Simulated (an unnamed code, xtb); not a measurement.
Series HO-SiH2-X, proton removed: substituent effects on one reactive site. All species are isolated molecules in the gas phase. One relaxed conformer stands for each flexible species; it need not be the lowest. The site is fixed along the series; a substituent can offer a better one. Strings in code marks are SMILES.

Quantity: gas-phase deprotonation enthalpy at 298 K, in kcal/mol. Enthalpy corrections at 298 K come from GFN2-xTB frequencies (xtb).

A: X = carbamoyl, proton removed: `NC(=O)[SiH2][O-]` (O–C–Si–O torsion 180°)
B: X = vinyl, proton removed: `C=C[SiH2][O-]` (C–C–Si–O torsion 0°)
C: X = borono, proton removed: `[O-][SiH2]B(O)O`
D: X = chloro, proton removed: `[SiH2]([O-])Cl`
E: X = ethynyl, proton removed: `C#C[SiH2][O-]`

**Question.** Put the candidates in order of gas-phase deprotonation enthalpy at 298 K, lowest first, for frozen-core CCSD(T)/def2-TZVPD // CAM-B3LYP-D3(BJ)/def2-TZVPD (unnamed code).

**Answer.** A (343.7 kcal/mol), D (344.1 kcal/mol), C (349.8 kcal/mol), E (350.6 kcal/mol), B (354.2 kcal/mol)
